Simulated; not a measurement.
# NaNbSe3 (built on the sites of a database entry of NaNbO3): a soft mode frozen in

Wanted: the energy along a soft mode of NaNbSe3 (built on the sites of a database entry of NaNbO3) and the structure at the end.

Main program and level: unnamed code; DFT PBEsol, scalar-relativistic, plane waves, PAW.

Report form: the programs' logs are mostly left out.

The structure was built from a prototype and need not be the compound's stable phase.

### 1. The starting structure

It takes space group Pm-3m (No. 221, cubic). Conventional cell: a = 5.032 Å, b = 5.032 Å, c = 5.032 Å, α = 90.00°, β = 90.00°, γ = 90.00°. Nearest to Na lie 12 Se at 3.56 Å. Nearest to Nb lie 6 Se at 2.52 Å. Nearest to Se lie 2 Nb at 2.52 Å and 4 Na at 3.56 Å. Farther neighbours and most contacts between anions are not listed.

### 2. Response at finite wavevector

The cell comes from relaxations at this level that are not shown. Stability and thermal properties need the whole zone. Linear response on a 2×2×2 q mesh gives force constants as far as a supercell of that size would.

File input.yaml:

```yaml
crystal:
  lattice:
    - [5.0315559458, 0.0, 0.0]
    - [0.0, 5.0315559458, 0.0]
    - [0.0, 0.0, 5.0315559458]
  atoms:
    - { symbol: Na, position: [0.0, 0.0, 0.0] }
    - { symbol: Nb, position: [0.5, 0.5, 0.5] }
    - { symbol: Se, position: [0.5, 0.5, 0.0] }
    - { symbol: Se, position: [0.0, 0.5, 0.5] }
    - { symbol: Se, position: [0.5, 0.0, 0.5] }
kpoints:
  mp_grid: { grid: [8, 8, 8] }
hamiltonian:
  xc: pbesol
scf:
  occupations: { method: methfessel_paxton, width: 0.2 }
output:
  eigenvalues: true
phonons:
  method: dfpt
  qmesh: [2, 2, 2]
  temperatures: { t_max: 1000, t_step: 50 }
  qpath:
    path:
      - [[0.0, 0.0, 0.0], [0.0, 0.5, 0.0], [0.5, 0.5, 0.0], [0.0, 0.0, 0.0], [0.5, 0.5, 0.5], [0.0, 0.5, 0.0]]
      - [[0.5, 0.5, 0.5], [0.5, 0.5, 0.0]]
    npoints: 10
```

Started as:

```
> dft run input.yaml --threads 8 --pin off --max-ram 14336MiB --backend cpu --events-out ev --progress --plain --runs-dir out
```

Elapsed: 6.2 min, on 8 threads of Arm Neoverse N1, shared host; peak memory 2 GiB; 47 min of CPU time.

This step gave:

* volume per atom: 25.48 Å³
* gap on the k-mesh: 0 eV
* sum-rule residual before enforcement: 4.18e-5 eV/Å²
* lowest frequency on the path: -140.7 cm⁻¹
* point group: m-3m
* highest frequency on the path or at a solved wavevector: 288.2 cm⁻¹
* highest optical mode at the zone centre (no LO-TO term): 232.8 cm⁻¹
* lowest optical zone-centre mode: -41.73 cm⁻¹
* lowest mode on the q mesh (acoustic modes at Γ apart): -140.7 cm⁻¹

Frequencies (cm⁻¹) solved at each irreducible wavevector; negative means imaginary. Frequencies by wavevector, by row:

| q in reciprocal lattice units | star | mode 1 | mode 2 | mode 3 | mode 4 | mode 13 | mode 14 | mode 15 |
| --- | --- | --- | --- | --- | --- | --- | --- | --- |
| 0 0 0 | 1 | -41.7 | -41.7 | -41.7 | 0 | 232.8 | 232.8 | 232.8 |
| 0 0 -0.5 | 3 | -36.9 | -36.9 | -31.2 | -31.2 | 229.3 | 229.3 | 247.4 |
| 0 -0.5 -0.5 | 3 | -58.5 | -53.2 | -35.9 | -35.9 | 185.6 | 226.1 | 268.3 |
| -0.5 -0.5 -0.5 | 1 | -140.7 | -140.7 | -58.4 | -58.4 | 183.2 | 183.2 | 286.1 |

Interpolated from a 2×2×2 q mesh. Phonon branches along the path, in cm⁻¹:

| point | branch 1 | branch 2 | branch 3 | branch 4 | branch 12 | branch 13 | branch 14 | branch 15 |
| --- | --- | --- | --- | --- | --- | --- | --- | --- |
| Γ | -42 | -42 | -42 | 0 | 56 | 233 | 233 | 233 |
| halfway | -40 | -40 | -32 | -12 | 133 | 231 | 231 | 240 |
| X | -37 | -37 | -31 | -31 | 185 | 229 | 229 | 247 |
| halfway | -43 | -38 | -36 | -35 | 174 | 185 | 228 | 267 |
| M | -58 | -53 | -36 | -36 | 186 | 186 | 226 | 268 |
| halfway | -39 | -38 | -36 | -26 | 135 | 200 | 230 | 260 |
| Γ | -42 | -42 | -42 | 0 | 56 | 233 | 233 | 233 |
| halfway | -40 | -38 | -38 | -25 | 136 | 191 | 191 | 279 |
| R | -141 | -141 | -58 | -58 | 183 | 183 | 183 | 286 |
| halfway | -43 | -39 | -37 | -34 | 156 | 182 | 185 | 285 |
| X | -37 | -37 | -31 | -31 | 185 | 229 | 229 | 247 |
| jump to R | -141 | -141 | -58 | -58 | 183 | 183 | 183 | 286 |
| halfway | -94 | -58 | -34 | -34 | 162 | 184 | 184 | 287 |
| M | -58 | -53 | -36 | -36 | 186 | 186 | 226 | 268 |

Symmetry leaves 4 wavevectors to solve. The lowest mode among them, the acoustic zeros apart, lies at q = (-0.5, -0.5, -0.5) and is imaginary, 140.7i cm⁻¹, so the energy falls along it.

### 3. The mode frozen in, largest atomic shift 0 Å

The mode followed lies at q = (-0.5, -0.5, -0.5) with frequency 140.7i cm⁻¹ and is 2-fold degenerate, the softest among the wavevectors solved. At small amplitude the distorted cell has space group no. 140 by a symmetry search on the positions. The undistorted cell that holds it gives the zero of energy on the same k mesh.

System of this step: NaNbSe3 (built on the sites of a database entry of NaNbO3). The structure is cubic, space group Pm-3m (No. 221). Conventional cell: a = 5.032 Å, b = 5.032 Å, c = 5.032 Å, α = 90.00°, β = 90.00°, γ = 90.00°. Na has 12 Se at 3.56 Å nearest. Nb has 6 Se at 2.52 Å nearest. Nearest to Se lie 2 Nb at 2.52 Å and 4 Na at 3.56 Å. Farther neighbours and most contacts between anions are not listed.

File input.yaml:

```yaml
crystal:
  lattice:
    - [5.0315559458, 5.0315559458, 0.0]
    - [5.0315559458, 0.0, 5.0315559458]
    - [5.0315559458, 0.0, -5.0315559458]
  atoms:
    - { symbol: Na, position: [0.0, 0.0, 0.0] }
    - { symbol: Na, position: [0.0, 0.5, 0.5] }
    - { symbol: Nb, position: [0.5, 0.25, 0.75] }
    - { symbol: Nb, position: [0.5, 0.75, 0.25] }
    - { symbol: Se, position: [0.5, 0.0, 0.0] }
    - { symbol: Se, position: [0.5, 0.5, 0.5] }
    - { symbol: Se, position: [0.5, 0.0, 0.5] }
    - { symbol: Se, position: [0.5, 0.5, 0.0] }
    - { symbol: Se, position: [0.0, 0.5, 0.0] }
    - { symbol: Se, position: [0.0, 0.0, 0.5] }
kpoints:
  mp_grid: { grid: [8, 8, 8] }
hamiltonian:
  xc: pbesol
scf:
  occupations: { method: methfessel_paxton, width: 0.2 }
output:
  forces: true
  stress: true
  eigenvalues: true
```

Elapsed: 7.1 s, on 8 threads; peak memory 1.4 GiB.

Numbers from this step:

| Quantity | Value |
| --- | --- |
| pressure | -0.08098 GPa |
| energy from the undistorted cell | 0 meV/atom |

The run ends at a pressure of -0.08 GPa.

### 4. The mode frozen in, largest atomic shift 0.04 Å

The atoms are moved along the unstable eigenvector, the largest shift by 0.04 Å, with the cell fixed.

input.yaml, as its differences from that of step 3:

```diff
@@ -12,6 +12,6 @@
     - { symbol: Se, position: [0.5, 0.5, 0.5] }
-    - { symbol: Se, position: [0.5, 0.0, 0.5] }
-    - { symbol: Se, position: [0.5, 0.5, 0.0] }
-    - { symbol: Se, position: [0.0, 0.5, 0.0] }
-    - { symbol: Se, position: [0.0, 0.0, 0.5] }
+    - { symbol: Se, position: [0.5, -0.0039749136, 0.4960250864] }
+    - { symbol: Se, position: [0.5, 0.5039749136, 0.0039749136] }
+    - { symbol: Se, position: [0.0079498271, 0.4960250864, -0.0039749136] }
+    - { symbol: Se, position: [-0.0079498271, 0.0039749136, 0.5039749136] }
 kpoints:
```

Elapsed: 15 s, on 8 threads; peak memory 1.7 GiB; 1.9 min of CPU time.

Numbers from this step:

```
pressure                         : 0.02484 GPa
energy from the undistorted cell : -0.82 meV/atom
```

The energy, extrapolated to zero smearing, is -0.82 meV/atom against the undistorted cell.

The run ends at a pressure of 0.02 GPa, with forces up to 0.011 eV/Å.

### 5. Energy along the mode, all amplitudes (two of the runs are shown above)

An imaginary frequency means negative curvature, so the energy should fall and then rise again as anharmonic terms take over.

Numbers from this step:

```yaml
depth_at_the_lowest_point_sampled: 0.82 meV/atom
largest_atomic_shift_at_that_point: 0.04 Å
```

Energy from the parent against largest atomic shift:

| largest atomic shift (Å) | energy from the parent (meV/atom) |
| --- | --- |
| 0.0000 | 0 |
| 0.0400 | -0.82 |
| 0.0800 | 0.665 |
| 0.1400 | 17.4 |

Displacement at unit largest shift by atom:

| atom | x (Å) | y (Å) | z (Å) | size |
| --- | --- | --- | --- | --- |
| Na1 | 0.00 | 0.00 | 0.00 | 0.00 |
| Na2 | 0.00 | 0.00 | 0.00 | 0.00 |
| Nb3 | 0.00 | 0.00 | 0.00 | 0.00 |
| Nb4 | 0.00 | 0.00 | 0.00 | 0.00 |
| Se5 | 0.00 | 0.00 | 0.00 | 0.00 |
| Se6 | 0.00 | 0.00 | 0.00 | 0.00 |
| Se7 | -1.00 | 0.00 | 0.00 | 1.00 |
| Se8 | 1.00 | 0.00 | 0.00 | 1.00 |
| Se9 | 0.00 | 1.00 | 0.00 | 1.00 |
| Se10 | 0.00 | -1.00 | 0.00 | 1.00 |

The lowest of the steps tried is at 0.04 Å, 0.82 meV/atom below the parent; the bottom of the well need not coincide with a step.

### 6. Relaxation from the frozen mode

Starting from the lowest point found, all atoms and the cell are let go, so that strain and other modes of the same symmetry can join in.

input.yaml, as its differences from that of step 4:

```diff
@@ -26 +26,6 @@
   eigenvalues: true
+relax:
+  adjacent_minimum: "off"
+  f_tol: 0.002
+  max_steps: 120
+  cell: { stress_tol: 0.03 }
```

Elapsed: 85 s, on 8 threads; peak memory 1.7 GiB; 11 min of CPU time.

Little changed from the start: no atom moved by 0.005 Å and no cell edge by 0.1 %.

This step gave:

| Quantity | Value |
| --- | --- |
| pressure | -0.003752 GPa |
| volume per atom | 25.49 Å³ |

The distorted start has space group I4/mcm; the relaxation ends in I4/mcm.

### 7. Results

| Item | Value |
| --- | --- |
| unstable mode of the parent | q = (-0.5, -0.5, -0.5), 141i cm⁻¹ |
| depth at the lowest point sampled | 0.82 meV/atom |
| largest atomic shift at that point | 0.04 Å |
| space group reached (within 0.01 Å) | I4/mcm |
| energy gained over the parent (first relaxation, on the mesh of the frozen mode) | 0.885 meV/atom |
| volume per atom, phase reached | 25.5 Å³ |

What this shows: Along this mode the structure falls into I4/mcm, 0.885 meV/atom below the parent. At the parent's cell the well is 0.82 meV/atom deep on the steps tried, with its lowest point at a shift of 0.04 Å. Relaxing atoms and cell changes the gain by +0.06 meV/atom against the lowest step (energies at zero smearing). The modes of the phase reached were not computed on this path. How so shallow a well moves with the k mesh was not tested. Of the 4 patterns followed to their end from this parent, this one ends 112 meV/atom above the lowest, P4/mbm. Each path keeps the symmetry of its pattern, so a lower phase may lie along a pattern not tried. With no gap, or one that is small against the smearing, the frequencies hang on the k mesh and the smearing, most of all near Kohn anomalies. A phonon run warned that its eigensolver left some bands unconverged in a pass. The starting cell was built on a prototype and not taken from a measurement, so the phase need not exist.

[Logs are printed without paths, hosts, clocks, repeated set-up lines and the standing remarks that a program may print on its own settings, such as how far it seeks lower states.]

[Hosts, paths, dates, database ids (printed as entryN), source tags and the programs' standing remarks are cut or masked in the printed files.]
